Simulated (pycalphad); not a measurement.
## Freezing of Al-Sn-Zn alloys with rising Zn

All values are pycalphad results on the COST 507 light-alloy database (1999) (1 atm), not direct measurements. The data set is of 1999 and partly superseded. Amounts are mole fractions of atoms.

Scheil-Gulliver runs (no diffusion in the solid, steps of 2 K) beside full equilibrium.

```tsv
alloy	liquidus (K)	Scheil, half solid (K)	Scheil, 80 % solid (K)	Scheil, invariant end (K)	liquid left at that end	equilibrium solidus (K)
Al-4.606Sn-19.3Zn (wt.%)	893	872	830	471	0.01	471
Al-4.358Sn-27.4Zn (wt.%)	?	?	?	471	0.01	471
Al-4.137Sn-34.67Zn (wt.%)	864	832	757	471	0.01	471
```

Problem. Fill in the missing entries.

Solution. 
- Al-4.358Sn-27.4Zn (wt.%), liquidus (K): 878
- Al-4.358Sn-27.4Zn (wt.%), Scheil, half solid (K): 851
- Al-4.358Sn-27.4Zn (wt.%), Scheil, 80 % solid (K): 796
